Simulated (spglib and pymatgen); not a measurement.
**InSn2I5 structure problem**

Data:

```cif
data_I10In2Sn4
_chemical_formula_sum 'In2 Sn4 I10'
_space_group_name_H-M_alt 'P 1'
_space_group_IT_number 1
_cell_length_a 10.05281
_cell_length_b 10.05281
_cell_length_c 10.05281
_cell_angle_alpha 127.312
_cell_angle_beta 127.312
_cell_angle_gamma 77.742
loop_
_space_group_symop_operation_xyz
  'x, y, z'
loop_
_atom_site_label
_atom_site_type_symbol
_atom_site_fract_x
_atom_site_fract_y
_atom_site_fract_z
_atom_site_occupancy
In1 In 0.75000 0.75000 0.00000 1
In2 In 0.25000 0.25000 0.00000 1
Sn1 Sn 0.17170 0.67170 0.84340 1
Sn2 Sn 0.82830 0.32830 0.15660 1
Sn3 Sn 0.67170 0.82830 0.50000 1
Sn4 Sn 0.32830 0.17170 0.50000 1
I1 I 0.50000 0.50000 0.00000 1
I2 I 0.00000 0.00000 0.00000 1
I3 I 0.52146 0.02146 0.81874 1
I4 I 0.47854 0.97854 0.18126 1
I5 I 0.02146 0.20272 0.50000 1
I6 I 0.97854 0.79728 0.50000 1
I7 I 0.20272 0.70272 0.18126 1
I8 I 0.79728 0.29728 0.81874 1
I9 I 0.70272 0.52146 0.50000 1
I10 I 0.29728 0.47854 0.50000 1
```

Question: What is the symmetry of this crystal? Give space group, standard cell and sites.

Answer: Tetragonal, point group 4/mmm, Pearson symbol tI32; the primitive cell holds 16 atoms. Sites, in one of the equivalent choices of origin:

Space group I4/mcm (No. 140); a = b = 8.922 Å, c = 15.653 Å, α = β = γ = 90.00°

```json
[
 {"atom": "In", "site": "4a", "symmetry": "422", "x": "0.0000", "y": "0.0000", "z": "0.2500"},
 {"atom": "Sn", "site": "8h", "symmetry": "m.2m", "x": "0.1717", "y": "0.3283", "z": "0.0000"},
 {"atom": "I", "site": "4c", "symmetry": "4/m..", "x": "0.0000", "y": "0.0000", "z": "0.0000"},
 {"atom": "I", "site": "16l", "symmetry": "..m", "x": "0.3406", "y": "0.1594", "z": "0.1379"}
]
```

The structure is the DFT-relaxed one (GGA, GGA+U or r2SCAN) of Materials Project entry mp-23417. By spglib and pymatgen, symprec 0.01 Å.
